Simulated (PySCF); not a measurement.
All values below come from B3LYP-D3(BJ)/def2-TZVP // PBE0-D3(BJ)/def2-TZVP in PySCF. All species are isolated molecules in the gas phase. B3LYP has the VWN-RPA correlation part, as in Gaussian. 

Reference species (SMILES): `[F][AlH]` (neutral, multiplicity 2).

The dipole moment is 1.61 D.

Changed species: `[AlH2]` (radical fragment; the reference has radical fragment).

What does the change do to the dipole moment?

the dipole moment decreases by 1.11 D, to 0.50 D.
